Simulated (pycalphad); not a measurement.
Computed with pycalphad from the COST 507 light-alloy database (1999), at 1 atm. The database dates from 1999; later assessments differ in places, in temperatures and in the compounds included. Kinetics are ignored, which matters at the lower temperatures.

Task: How does the equilibrium phase assembly of Cu-78.1Cr (at.%) change on cooling from 2127 °C to 227 °C?

Result: 
```tsv
T (°C)	phases above	phases below
1693.3	liquid	bcc + liquid
1073 ± 2	bcc + liquid	bcc + fcc
```
Changes were sought between steps of 50 K, so a narrower field can be missed.
